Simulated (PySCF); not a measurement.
Gas-phase reaction: 2 H₂CSiH₂ + 2 H₂ = (CH₃)₂SiH₂ + SiH₄

Computed with PySCF and rigid-rotor harmonic-oscillator thermochemistry at 1 bar. † marks an energy on the PBE0/def2-TZVP geometry and frequencies; other levels use their own. MP2 and CCSD(T) freeze the core. 6-31G* has spherical d functions here. All species are closed-shell singlets. B3LYP is the form with VWN-RPA correlation. H₂CSiH₂: computed as isolated molecules; such fragments, hydroxides, amides, oligomers or adducts are transient or little studied in the gas. MP2 isn't extrapolated to the basis-set limit; its ΔH°(298 K) is -466.6 kJ in def2-SVP and -451.9 kJ in def2-TZVPP. CCSD(T) isn't extrapolated to the basis-set limit; its ΔH°(298 K) is -451.4 kJ in def2-SVP and -443.5 kJ in def2-TZVPP. The harmonic model lacks anharmonicity and excited electronic states, which grow with temperature; levels with a mode under 35 cm⁻¹ are left out. Internal rotation in (CH₃)₂SiH₂ is treated as a harmonic vibration of one conformer, which makes the entropy rough.

ΔH° and ΔS° at 298 K: B3LYP/6-31G* -450 kJ, -250 J/K; B3LYP/def2-TZVP† -432 kJ, -249 J/K; BLYP/def2-TZVP† -390 kJ, -249 J/K; CCSD(T)/def2-TZVPP† -444 kJ, -249 J/K; MP2/def2-SVP† -467 kJ, -249 J/K.

Task: With the heat capacities included, give log10 K (1 bar) at 500, 1000, 1200, 1400, 1800 K from B3LYP/6-31G*, B3LYP/def2-TZVP†, BLYP/def2-TZVP†, CCSD(T)/def2-TZVPP†, MP2/def2-SVP†.

Result: 
```csv
T (K),B3LYP/6-31G*,B3LYP/def2-TZVP†,BLYP/def2-TZVP†,CCSD(T)/def2-TZVPP†,MP2/def2-SVP†
500,33.8,31.9,27.5,33.1,35.5
1000,9.8,8.9,6.7,9.5,10.7
1200,5.8,5.1,3.3,5.6,6.6
1400,3.0,2.4,0.8,2.8,3.7
1800,-0.8,-1.2,-2.4,-0.9,-0.2
```
